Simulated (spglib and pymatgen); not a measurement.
This cell was written in a non-standard basis with a shifted origin.

```cif
data_Fe2K2Nb4O13
_chemical_formula_sum 'Fe2 K2 Nb4 O13'
_space_group_name_H-M_alt 'P 1'
_space_group_IT_number 1
_cell_length_a 8.43259
_cell_length_b 11.65413
_cell_length_c 16.39331
_cell_angle_alpha 56.218
_cell_angle_beta 13.585
_cell_angle_gamma 59.963
loop_
_space_group_symop_operation_xyz
  'x, y, z'
loop_
_atom_site_label
_atom_site_type_symbol
_atom_site_fract_x
_atom_site_fract_y
_atom_site_fract_z
_atom_site_occupancy
Fe1 Fe 0.52163 0.09901 0.13940 1
Fe2 Fe 0.97163 0.54901 0.21560 1
K1 K 0.49733 0.07471 0.47800 1
K2 K 0.99593 0.57331 0.87700 1
Nb1 Nb 0.18273 0.76011 0.40530 1
Nb2 Nb 0.66193 0.23931 0.64310 1
Nb3 Nb 0.31053 0.88791 0.94970 1
Nb4 Nb 0.83133 0.40871 0.71190 1
O1 O 0.86013 0.43751 0.18850 1
O2 O 0.13683 0.71421 0.15660 1
O3 O 0.50363 0.08101 0.69760 1
O4 O 0.44353 0.02091 0.91260 1
O5 O 0.66913 0.24651 0.91870 1
O6 O 0.18493 0.76231 0.93910 1
O7 O 0.82413 0.40151 0.43630 1
O8 O 0.74663 0.32401 0.67750 1
O9 O 0.63313 0.21051 0.16650 1
O10 O 0.35643 0.93381 0.19840 1
O11 O 0.30833 0.88571 0.41590 1
O12 O 0.98963 0.56701 0.65740 1
O13 O 0.04973 0.62711 0.44240 1
```

What is the symmetry of this crystal? Give space group, standard cell and sites.

Monoclinic, point group 2/m, Pearson symbol mS42; the primitive cell holds 21 atoms. Sites, in one of the equivalent choices of origin:

Space group C2/m (No. 12); a = 16.393 Å, b = 3.961 Å, c = 9.636 Å, α = γ = 90.00°, β = 100.26°

```tsv
atom	site	symmetry	x	y	z
K	4i	m	0.0512	0.5000	0.2507
Nb	4i	m	0.3361	0.5000	0.0639
Nb	4i	m	0.1191	0.0000	0.5847
Fe	4i	m	0.2369	0.0000	0.2750
O	4i	m	0.3755	0.0000	0.3865
O	2c	2/m	0.5000	0.5000	0.5000
O	4i	m	0.3001	0.0000	0.0617
O	4i	m	0.1637	0.0000	0.4225
O	4i	m	0.0680	0.0000	0.8031
O	4i	m	0.2229	0.0000	0.7430
O	4i	m	0.1307	0.0000	0.1098
```

The structure is the DFT-relaxed one (GGA, GGA+U or r2SCAN) of Materials Project entry mp-17508. Worked out with spglib and pymatgen to 0.01 Å.
